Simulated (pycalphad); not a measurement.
**Effect of Mn content in Al-Mn-Mg**

CALPHAD calculation (pycalphad, COST 507 light-alloy database (1999)), 1 atm. The data set is of 1999 and partly superseded. Amounts are mole fractions of atoms.

| alloy | liquidus (°C) | first solid | solidus (°C) | phases at 452 °C |
|---|---|---|---|---|
| Al-2.474Mn-0.258Mg (wt.%) | 671 | AL6MN | 654 | fcc 0.85, AL12MN 0.15 |
| Al-4.866Mn-0.2548Mg (wt.%) | 722 | AL4MN | 653 | fcc 0.69, AL12MN 0.31 |
| Al-9.498Mn-0.2487Mg (wt.%) | [?] | AL4MN | [?] | [?] |
| Al-13.91Mn-0.2428Mg (wt.%) | 856 | AL4MN | 650 | AL6MN 0.51, fcc 0.49 |

Q: Some entries are withheld; supply them.

A: 
- Al-9.498Mn-0.2487Mg (wt.%), liquidus (°C): 804
- Al-9.498Mn-0.2487Mg (wt.%), solidus (°C): 652
- Al-9.498Mn-0.2487Mg (wt.%), phases at 452 °C: fcc 0.56, AL6MN 0.23, AL12MN 0.21

Database names, with the compositions (at.%) that they take in these runs: AL6MN: Al 86 Mn 14; AL12MN: Al 92 Mn 8; AL4MN: Al 80 Mn 20.
